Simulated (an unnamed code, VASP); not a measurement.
# HfTeO: VASP beside the unnamed code, part 2 of 2

Aim: how closely do two programs agree when they are given the same cell, functional and k mesh? The cell is invented: As first built, before any earlier steps moved the atoms (in the runner's words): it takes the HfTeSe structure with some of its atoms replaced by other elements, volume scaled by an estimate. It may not be a known or stable phase. The cell is taken from a series of VASP runs on this material, whose earlier steps may have relaxed, scaled or displaced it; both programs get it as it stands.

VASP 6.6.1 and the unnamed code.

So far: Starting point; the unnamed code: relaxation of cell and atoms, r2SCAN.

## Step 3: VASP: relaxation of cell and atoms, r2SCAN

Level of this step: r2SCAN; plane waves and PAW (Hf_pv, Te, O); invented cell (VASP).

The same cell, functional, mesh and smearing now go to VASP, with its own data sets and cutoff.

Lines of VASP's logs that name or quote its potential files are left out.

File INCAR:

```
SYSTEM = HfTeO
PREC = Accurate
ENCUT = 520
EDIFF = 1E-06
NELM = 100
ISMEAR = 0
SIGMA = 0.05
LREAL = .FALSE.
ALGO = Normal
METAGGA = R2SCAN
LASPH = .TRUE.
NBANDS = 17
LORBIT = 11
LWAVE = .FALSE.
LCHARG = .FALSE.
IBRION = 2
NSW = 60
ISIF = 3
EDIFFG = -0.01
```

File POSCAR:

```
HfTeO
1.0
    3.5720064543     -0.0020125450      0.0048669963
   -1.7876324741      3.0962896556     -0.0024604354
    0.0123905622     -0.0015624725      5.4907433565
Hf Te O
1 1 1
Direct
    0.0017767888      0.0012332394      0.9120264033
    0.6667095840      0.3365167491      0.2768260065
    0.3357796272      0.6687960115      0.8113795902
```

File KPOINTS:

```
Automatic mesh
0
Gamma
7 7 4
0 0 0
```

The projector-augmented-wave data sets are Hf_pv, Te and O (PBE family, release 64).

On the command line:

```console
$ mpirun -np 1 vasp_std
```

Numbers of over 12 decimals in the logs are rounded to 6 here.

The program printed:

```text
[banner, memory and clock lines left out]
running    1 mpi-ranks, on    1 nodes
 distrk:  each k-point on    1 cores,    1 groups
 distr:  one band on    1 cores,    1 groups

 POSCAR found type information on POSCAR HfTeO
 POSCAR found :  3 types and       3 ions
|                                                                             |
|               ----> ADVICE to this user running VASP <----                  |
|                                                                             |
|     You enforced a specific xc type in the INCAR file but a different       |
|     [... a line on the potential file left out ...]
|     I HOPE YOU KNOW WHAT YOU ARE DOING!                                     |
|                                                                             |

 LDA part: xc-table for (None), standard interpolation
 POSCAR, INCAR and KPOINTS ok, starting setup
 FFT: planning ... GRIDC
 FFT: planning ... GRID_SOFT
 FFT: planning ... GRID
 WAVECAR not read
 entering main loop
       N       E                     dE             d eps       ncg     rms          rms(c)
DAV:   1     0.351023386653E+02    0.35102E+02   -0.11259E+04  3366   0.120E+03
DAV:   2    -0.853781439632E+02   -0.12048E+03   -0.11774E+03  4456   0.262E+02
DAV:   3    -0.913841055414E+02   -0.60060E+01   -0.59830E+01  4300   0.534E+01
DAV:   4    -0.914395689783E+02   -0.55463E-01   -0.55427E-01  4569   0.577E+00
DAV:   5    -0.914404631713E+02   -0.89419E-03   -0.89411E-03  4448   0.653E-01    0.478E+01
DAV:   6    -0.824765180627E+02    0.89639E+01   -0.92687E+00  3749   0.234E+01    0.327E+01
DAV:   7    -0.826573276192E+02   -0.18081E+00   -0.10676E+00  4282   0.778E+00    0.133E+01
DAV:   8    -0.826732711025E+02   -0.15943E-01   -0.11979E-01  4076   0.253E+00    0.168E+00
DAV:   9    -0.826671804862E+02    0.60906E-02   -0.34008E-02  3801   0.134E+00    0.981E-01
DAV:  10    -0.826670250738E+02    0.15541E-03   -0.28298E-03  3899   0.415E-01    0.395E-01
DAV:  11    -0.826670336199E+02   -0.85461E-05   -0.12253E-03  3941   0.240E-01    0.127E-01
DAV:  12    -0.826670266793E+02    0.69406E-05   -0.19896E-04  4160   0.986E-02    0.100E-01
DAV:  13    -0.826670223981E+02    0.42812E-05   -0.32832E-05  4081   0.433E-02    0.206E-02
DAV:  14    -0.826670214162E+02    0.98188E-06   -0.37481E-06  3439   0.141E-02
   1 F= -.82667021E+02 E0= -.82666668E+02  d E =-.826670E+02
[... from here on, the cycles between the ionic steps are left out ...]
   2 F= -.82667803E+02 E0= -.82667470E+02  d E =-.781177E-03
   3 F= -.82667862E+02 E0= -.82667537E+02  d E =-.840626E-03
   6 F= -.82668552E+02 E0= -.82668146E+02  d E =-.113216E-03
   7 F= -.82668721E+02 E0= -.82668203E+02  d E =-.281686E-03
   8 F= -.82668852E+02 E0= -.82668340E+02  d E =-.130554E-03
   9 F= -.82669107E+02 E0= -.82668615E+02  d E =-.386436E-03
  10 F= -.82669021E+02 E0= -.82668564E+02  d E =-.300352E-03
  11 F= -.82669167E+02 E0= -.82668692E+02  d E =-.446087E-03
  12 F= -.82669230E+02 E0= -.82668741E+02  d E =-.626070E-04
  13 F= -.82669230E+02 E0= -.82668742E+02  d E =-.628890E-04
  14 F= -.82669228E+02 E0= -.82668742E+02  d E =-.608523E-04
  15 F= -.82669229E+02 E0= -.82668741E+02  d E =-.622105E-04
  16 F= -.82669230E+02 E0= -.82668741E+02  d E =-.627290E-04
  17 F= -.82669250E+02 E0= -.82668748E+02  d E =-.200094E-04
 trial-energy change:   -0.000020  1 .order   -0.000022   -0.000029   -0.000014
 step:   1.2217(harm=  1.2217)  dis= 0.00110  next Energy=   -82.669259 (dE=-0.288E-04)
 bond charge predicted
       N       E                     dE             d eps       ncg     rms          rms(c)
DAV:   1    -0.826692598168E+02   -0.99952E-05   -0.26960E-03  3366   0.429E-01    0.659E-02
DAV:   2    -0.826692589102E+02    0.90661E-06   -0.12701E-04  4303   0.848E-02    0.273E-02
DAV:   3    -0.826692566281E+02    0.22821E-05   -0.61303E-06  4587   0.191E-02    0.109E-02
DAV:   4    -0.826692566421E+02   -0.13941E-07   -0.15770E-06  2350   0.968E-03
  18 F= -.82669257E+02 E0= -.82668741E+02  d E =-.268586E-04
 curvature:  -0.68 expect dE=-0.649E-05 dE for cont linesearch -0.280E-07
 trial: gam= 0.19549 g(F)=  0.396E-05 g(S)=  0.562E-05 ort = 0.147E-05 (trialstep = 0.731E+00)
 search vector abs. value=  0.122E-04
 reached required accuracy - stopping structural energy minimisation
```

From OUTCAR (step 3):

```text
ion  position               nearest neighbor table
   1  0.002  0.001  0.912-   3 2.13   3 2.13   3 2.14   2 2.87   2 2.87   2 2.88
   2  0.667  0.337  0.277-   1 2.87   1 2.87   1 2.88
   3  0.336  0.669  0.811-   1 2.13   1 2.13   1 2.14

  LATTYP: Found a triclinic cell.
 ALAT       =     3.5720103370
 B/A-ratio  =     0.9999721486
 C/A-ratio  =     1.5371617216
 COS(alpha) =     0.0015545437
 COS(beta)  =     0.0036193130
 COS(gamma) =     0.4990695495

 Subroutine GETGRP returns: Found  1 space group operations
 (whereof  1 operations were pure point group operations)

The static configuration has the point symmetry C_1 .

 Found     99 irreducible k-points:

   k-points           NKPTS =     99   k-points in BZ     NKDIM =     99   number of bands    NBANDS=     17

   dimension x,y,z NGX =    28 NGY =   28 NGZ =   42
   dimension x,y,z NGXF=    56 NGYF=   56 NGZF=   84

   ENCUT  =  520.0 eV  38.22 Ry    6.18 a.u.   6.64  6.65 10.21*2*pi/ulx,y,z

   NELECT =      22.0000    total number of electrons

 k-points in reciprocal lattice and weights: Automatic mesh
   0.00000000  0.00000000  0.00000000       0.005
   0.14285714 -0.00000000  0.00000000       0.010
   0.28571429  0.00000000  0.00000000       0.010
   0.42857143  0.00000000  0.00000000       0.010
   0.00000000  0.14285714 -0.00000000       0.010
   0.14285714  0.14285714  0.00000000       0.010
   0.28571429  0.14285714  0.00000000       0.010
   0.42857143  0.14285714  0.00000000       0.010
  -0.42857143  0.14285714 -0.00000000       0.010
[...]
-0.28571429  0.42857143  0.50000000       0.010
  -0.14285714  0.42857143  0.50000000       0.010

 average (electrostatic) potential at core
       1 -43.5160       2 -92.8163       3 -74.4062

 E-fermi :   6.8057

 k-point     1 :       0.0000    0.0000    0.0000
  band No.  band energies     occupation
    ...
      5      -6.7133      2.00000
      6      -0.7108      2.00000
      7      -0.7088      2.00000
      8      -0.3837      2.00000
      9       3.7463      2.00000
     10       6.9359      0.00023
     11       6.9466      0.00007
     12       7.1647      0.00000
     13       7.8825      0.00000
     14       7.8869      0.00000
    ...

 k-point     2 :       0.1429   -0.0000    0.0000
  band No.  band energies     occupation
    ...
      7      -0.5321      2.00000
      8      -0.1135      2.00000
      9       3.7782      2.00000
     10       5.1740      2.00000
     11       6.1814      2.00000
     12       7.2782      0.00000
     13       8.4287      0.00000
     14       8.4596      0.00000
     15       9.0351      0.00000
     16      11.1659      0.00000
    ...

 k-point     3 :       0.2857    0.0000    0.0000
  band No.  band energies     occupation
    ...
      7      -0.1182      2.00000
      8       0.2748      2.00000
      9       2.5906      2.00000
     10       3.7651      2.00000
     11       5.3287      2.00000
     12       7.4235      0.00000
     13       8.7634      0.00000
     14       8.8276      0.00000
     15       9.9276      0.00000
     16      10.5123      0.00000
    ...

  Total       -0.0055989     -0.0034752      0.0074519      0.0099040      0.0031452      0.0042137
  in kB       -0.1461784     -0.0907333      0.1945587      0.2585781      0.0821173      0.1100147
  external PRESSURE =      -0.0141177 kB  Pullay stress =       0.0000000 kB

  energy-cutoff  :      520.00
  volume of cell :       61.37
      direct lattice vectors                 reciprocal lattice vectors
     3.563198633 -0.001059539  0.002793830     0.280695201  0.162165214 -0.000334659
    -1.782344105  3.085091283 -0.002831679     0.000096218  0.324195320  0.000233599
     0.008982532 -0.004025750  5.583349755    -0.000140407  0.000083275  0.179104237

 POSITION                                       TOTAL-FORCE (eV/Angst)
 -----------------------------------------------------------------------------------
      0.01072      0.00314      5.11203        -0.000397     -0.000429      0.005222
      1.78105      1.03408      1.52949         0.003747      0.000434      0.000166
      0.01058      2.05895      4.52643        -0.003350     -0.000005     -0.005388
 -----------------------------------------------------------------------------------
    total drift:                               -0.000136      0.000092      0.001390

  FREE ENERGIE OF THE ION-ELECTRON SYSTEM (eV)
  ---------------------------------------------------
  free  energy   TOTEN  =       -82.6692566421 eV

  energy  without entropy=      -82.6682255090  energy(sigma->0) =      -82.66874108

 reached required accuracy - stopping structural energy minimisation

 total charge
# of ion       s       p       d       tot
------------------------------------------
    1        0.294   6.452   1.486   8.233
    2        1.382   2.136   0.043   3.560
    3        1.567   3.493   0.000   5.060
--------------------------------------------------
tot          3.243  12.081   1.529  16.853

[... 3 further parts left out ...]
```

The k-mesh is coarse for a metal. The bonds form layers, held to each other by dispersion, which r2SCAN holds only at short range, so the spacing between them may come out too wide.

## Step 4: Side by side

Known differences besides the potentials themselves: VASP keeps PBE cores, the unnamed code makes them for the functional; both relaxations stop at a tolerance, which leaves soft axes loose, and VASP keeps its plane-wave basis; the data sets hold 48 valence electrons in the unnamed code (default PAW (the set named soft_2) files) and 22 in VASP; the cutoff is 500 eV in the unnamed code and 520 eV in VASP; the unnamed code adds a Pulay correction to the stress that steers its cell, VASP none. Total energies have different zeros and are not compared.

The two programs side by side:

```csv
quantity,unnamed code,VASP,difference
volume (Å³),62.14,61.37,+1.26 %
"edge a after relaxation, in the typed setting (Å)",3.575,3.563,+0.33 %
"edge c after relaxation, in the typed setting (Å)",5.614,5.583,+0.55 %
```

The walks stopped with 0.00 GPa left in the unnamed code and 0.00 GPa in VASP; each walk ends within a tolerance, so the volume difference is uncertain by about these residues over the bulk modulus, most in soft cells. Found at a tolerance of 0.01 Å, the end structures differ in symmetry: P3m1 in the unnamed code, Cm in VASP; the atoms lie within 0.05 Å of each other, which can come from where the walks stopped or from unlike electronic states.

A further unnamed-code single point at VASP's end cell gives 0.98 GPa where VASP has 0.00 GPa.

## Step 5: Results

- difference in volume (relaxation of cell and atoms, r2SCAN): 1.3 %

In words: The difference in volume is 1.3 % (relaxation of cell and atoms, r2SCAN), beyond the 1.2 % picked in this series as the mark of a large difference, as far as the stopping tolerances let one tell. A pressure difference of 0.99 GPa at VASP's end cell goes with 1.3 % of volume. How closely two codes agree says nothing of how well the functional describes the real material.

[Lines on the potential files, build, host, timing and source positions are cut from VASP's logs without a mark.]

[Logs are printed without paths, hosts, clocks, repeated set-up lines and the standing remarks that a program may print on its own settings, such as how far it seeks lower states.]

[Hosts, paths, dates, database ids (printed as entryN), source tags and the programs' standing remarks are cut or masked in the printed files.]
